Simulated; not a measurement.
Given:

```
MnSi
1.0
    0.00000     2.46651     2.46651
    2.46651     0.00000     2.46651
    2.46651     2.46651     0.00000
Si Mn
1 1
Cartesian
  0.00000   0.00000   0.00000
  2.46651   2.46651   2.46651
```

Problem. Determine the space group and list the independent atoms.

Solution. Cubic, point group m-3m, Pearson symbol cF8, rock salt structure; the primitive cell holds 2 atoms. Sites, in one of the equivalent choices of origin:

Space group Fm-3m (No. 225); a = 4.933 Å, b = 4.933 Å, c = 4.933 Å, α = 90.00°, β = 90.00°, γ = 90.00°

```tsv
atom	site	symmetry	x	y	z
Si	4a	m-3m	0.0000	0.0000	0.0000
Mn	4b	m-3m	0.5000	0.5000	0.5000
```

Relaxed structure: r2SCAN, magnetic, in a state not proven the lowest, no dispersion term. The cell is a decorated prototype, which may or may not be a known phase. (spglib and pymatgen; tolerance 0.01 Å.)
